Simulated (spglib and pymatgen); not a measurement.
```cif
data_O24Sn4Sr8Ti4
_chemical_formula_sum 'Sr8 Ti4 Sn4 O24'
_space_group_name_H-M_alt 'Fm-3m'
_space_group_IT_number 225
_space_group_name_Hall '-F 4 2 3'
_cell_length_a 8.05854
_cell_length_b 8.05854
_cell_length_c 8.05854
_cell_angle_alpha 90.000
_cell_angle_beta 90.000
_cell_angle_gamma 90.000
loop_
_atom_site_label
_atom_site_type_symbol
_atom_site_symmetry_multiplicity
_atom_site_Wyckoff_symbol
_atom_site_fract_x
_atom_site_fract_y
_atom_site_fract_z
_atom_site_occupancy
Sr1 Sr 8 c 0.25000 0.25000 0.25000 1
Ti1 Ti 4 b 0.50000 0.50000 0.50000 1
Sn1 Sn 4 a 0.00000 0.00000 0.00000 1
O1 O 24 e 0.00000 0.00000 0.25589 1
```

Task: Treat the ions as point charges Sr +2, Ti +4, Sn +4, O -2: what are the Madelung potentials and the lattice sum per formula unit?

Result: Ewald energy -353.96 eV per Sr2TiSnO6 (-34152 kJ/mol). Potentials: Sr (8c) -19.25 V, Ti (4b) -45.85 V, Sn (4a) -42.72 V, O (24e) 23.05 V (zero of potential: the cell average). This is the point-charge term alone, without repulsion, polarisation or covalency.

The structure is the DFT-relaxed one (GGA, GGA+U or r2SCAN) of Materials Project entry mp-1519075. Worked out with spglib and pymatgen to 0.01 Å.
